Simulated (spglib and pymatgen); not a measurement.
Simulated powder pattern, Cu Kα, λ = 1.54184 Å (kinematic, ideal powder, no thermal factors, no anomalous dispersion; the 14 strongest lines at most, above 1 %, up to 2θ = 90°):

| 2θ (°) | I/Imax (%) |
|---|---|
| 19.51 | 29 |
| 27.73 | 100 |
| 34.14 | 1.6 |
| 39.62 | 33 |
| 44.53 | 14 |
| 49.05 | 43 |
| 57.28 | 21 |
| 61.11 | 7.0 |
| 64.81 | 19 |
| 71.89 | 7.1 |
| 75.32 | 3.1 |
| 78.70 | 23 |
| 85.35 | 3.4 |
| 88.65 | 4.2 |

Q: Which structure gives this pattern?
A) RbMnF3, Pm-3m (No. 221), a = b = c = 4.2325 Å, α = β = γ = 90.00°
B) Hg3(SeF)2, I2₁3 (No. 199), a = b = c = 8.4816 Å, α = β = γ = 90.00°
C) Rb2HgF4, I4/mmm (No. 139), a = b = 4.5832 Å, c = 13.7662 Å, α = β = γ = 90.00°
D) RbHgF3, Pm-3m (No. 221), a = b = c = 4.5492 Å, α = β = γ = 90.00°

A: D, RbHgF3, Pm-3m (No. 221), a = b = c = 4.5492 Å, α = β = γ = 90.00°

Other candidates: RbMnF3, DFT-relaxed, Materials Project mp-558749; Rb2HgF4, DFT-relaxed, Materials Project mp-8962; Hg3(SeF)2, DFT-relaxed, Materials Project mp-1212164.

Structure: Materials Project mp-7482, relaxed with DFT. By spglib and pymatgen, symprec 0.01 Å.
